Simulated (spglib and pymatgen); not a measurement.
Space group Fm-3m (No. 225); a = b = c = 16.1911 Å, α = β = γ = 90.00°

```tsv
atom	site	symmetry	x	y	z
Cs	24d	m.mm	0.0000	0.2500	0.2500
Re	24e	4m.m	0.0000	0.0000	0.3851
S	32f	.3m	0.3943	0.3943	0.3943
I	24e	4m.m	0.0000	0.0000	0.2105
I	8c	-43m	0.2500	0.2500	0.2500
```

Q: Describe the stacking of atomic layers parallel to (110) and the surface mesh of an ideal cut.

A: Surface mesh 11.449 Å × 16.191 Å, angle 90.0°, area 185.37 Å². The stacking repeats (up to a lateral shift) every 5.724 Å. Layers (atoms within 0.1 Å grouped), per mesh:

```json
[
 {"layer": "1", "height (Å)": "0.00", "atoms": "I4 Re2 Cs2 S4", "gap to next (Å)": "1.32"},
 {"layer": "2", "height (Å)": "1.32", "atoms": "Re2", "gap to next (Å)": "1.10"},
 {"layer": "3", "height (Å)": "2.42", "atoms": "I2 S2", "gap to next (Å)": "0.45"},
 {"layer": "4", "height (Å)": "2.86", "atoms": "Cs4", "gap to next (Å)": "0.45"},
 {"layer": "5", "height (Å)": "3.31", "atoms": "S2 I2", "gap to next (Å)": "1.10"},
 {"layer": "6", "height (Å)": "4.41", "atoms": "Re2", "gap to next (Å)": "1.32"}
]
```

Coordinates from mp-669364 of the Materials Project (computed, not measured). (spglib and pymatgen; tolerance 0.01 Å.)
